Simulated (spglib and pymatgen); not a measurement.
A powder of Cs2NaCrCl6 is cubic.

Simulated powder pattern, Cu Kα, λ = 1.54184 Å (kinematic, ideal powder, no thermal factors, no anomalous dispersion; the 18 strongest lines at most, above 1 %, up to 2θ = 90°):

```
2θ (°)  I/Imax (%)
------  ----------
14.65           12
16.94           15
24.04          100
29.55           83
34.26           81
38.45           11
42.29           42
49.23           51
52.43          6.6
55.51           23
58.47           29
61.34           16
66.87           24
72.17          7.2
77.33           10
79.86           11
82.38           20
87.37          6.7
```

### Question
What lattice and cell parameters give these lines?

### Answer
With 1/d² = (h² + k² + l²)/a², the values of sin²θ stand in the ratios 3 : 4 : 8 : 12 : 16 : 20 : 24 : 32 : 36 : 40 : 44 : 48 : 56 : 64 : 72 : 76 : 80 : 88. Centring F, a = b = c = 10.471 Å, α = β = γ = 90.00°. Lines: 14.65° (111), 16.94° (200), 24.04° (220), 29.55° (222), 34.26° (400), 38.45° (420), 42.29° (422), 49.23° (440), 52.43° (442)+(600), 55.51° (620), 58.47° (622), 61.34° (444), 66.87° (642), 72.17° (800), 77.33° (822)+(660), 79.86° (662), 82.38° (840), 87.37° (664). The structure behind the pattern has space group Fm-3m (No. 225); the lines alone need not fix it.

The structure is the DFT-relaxed one (GGA, GGA+U or r2SCAN) of Materials Project entry mp-1205696. Analysis: spglib and pymatgen, 0.01 Å.
